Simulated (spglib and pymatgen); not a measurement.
# LuNi$_{5}$: a form to analyse

```yaml
crystal:
  lattice:
    - [4.77514, 0.00000, 0.00000]
    - [-2.38757, 4.13539, 0.00000]
    - [0.00000, 0.00000, 3.90312]
  atoms:
    - { symbol: Lu, position: [0.00000, 0.00000, 0.00000] }
    - { symbol: Ni, position: [0.00000, 0.50000, 0.50000] }
    - { symbol: Ni, position: [0.50000, 0.00000, 0.50000] }
    - { symbol: Ni, position: [0.50000, 0.50000, 0.50000] }
    - { symbol: Ni, position: [0.33333, 0.66667, 0.00000] }
    - { symbol: Ni, position: [0.66667, 0.33333, 0.00000] }
```

Task: Compute the reciprocal basis b1, b2, b3 (a_i·b_j = 2π δ_ij).

Result: rows in 1/Å:
```
1.3158  0.7597  0.0000
0.0000  1.5194  0.0000
0.0000  0.0000  1.6098
```

Zone volume 3.218 Å⁻³.

Task: How many irreducible k-points remain of a Γ-centred 6×6×6 mesh, with time reversal?

Result: 28 of 216.

The structure is the DFT-relaxed one (GGA, GGA+U or r2SCAN) of Materials Project entry mp-11491. Analysis: spglib and pymatgen, 0.01 Å.
